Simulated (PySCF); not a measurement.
Gas-phase reaction: 2 Br₂ + Si = SiBr₄

Method: PySCF energies (xtb for GFN2) plus ideal-gas RRHO corrections (1 bar). Table values come from the NASA 1993 polynomials. † marks an energy on the PBE0/def2-TZVP geometry and frequencies; other levels use their own. MP2 and CCSD(T) freeze the core. 6-31G* has spherical d functions here. Open shells (unrestricted): Si (multiplicity 3, electronic degeneracy 9); the rest are closed-shell singlets. GFN2 has no spin-polarisation term. Spin-orbit splitting is ignored; it lowers the true energy and changes the entropy of Si. B3LYP is the form with VWN-RPA correlation. Br: all electrons, no relativistic terms. MP2 isn't extrapolated to the basis-set limit; its ΔH°(298 K) is -935.5 kJ in def2-SVP and -976.9 kJ in def2-TZVPP. CCSD(T) isn't extrapolated to the basis-set limit. The harmonic model lacks anharmonicity and excited electronic states, which grow with temperature; levels with a mode under 35 cm⁻¹ are left out. Soft modes under 120 cm⁻¹ make the harmonic entropy rough for SiBr₄. The table's entry may be an old estimate for SiBr₄ (not checked at source).

log10 K (1 bar standard state):

| T (K) | table | B3LYP/6-31G* | CCSD(T)/def2-SVP† | GFN2-xTB | HF/6-31G* | MP2/def2-TZVPP† |
|---|---|---|---|---|---|---|
| 500 | 82.3 | 73.7 | 76.8 | 66.7 | 68.5 | 87.5 |
| 1000 | 34.0 | 29.7 | 31.3 | 26.5 | 27.0 | 36.7 |
| 1200 | 26.0 | 22.4 | 23.8 | 19.8 | 20.2 | 28.2 |
| 1600 | 16.0 | 13.4 | 14.4 | 11.5 | 11.6 | 17.7 |
| 2000 | 10.1 | 8.0 | 8.8 | 6.5 | 6.5 | 11.4 |
Ten kJ in ΔG° is worth 1.04 decades in K at 500 K and 0.26 at 2000 K.
